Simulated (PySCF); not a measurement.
PySCF input (M06-2X/6-311+G**):

```python
from pyscf import gto, dft

mol = gto.M(
    atom='''
    Si   -0.00252809    0.20600786    1.26483190
    Si    0.00028961   -0.07169697   -1.09448491
    H    -1.11366971   -0.83677321    1.45814679
    H     1.14538885   -0.79653817    1.45610886
    H     0.02391269   -1.43144842   -1.75384508
    H    -1.18398486    0.57133264   -1.77157706
    H     1.15969169    0.61307477   -1.77369133
    ''',
    basis='6-311+g**',
    charge=-1,
    spin=0,
    verbose=4,
)

mf = dft.RKS(mol, xc='m062x')
mf.grids.level = 4
mf.conv_tol = 1e-9
mf.max_cycle = 100
mf.max_memory = 1500
mf.kernel()
if not mf.converged:
    mf = mf.newton()
    mf.kernel(mf.make_rdm1())
mf.dip_moment()
```

Q: Predict the final energy.

A: -581.94548 Eh.
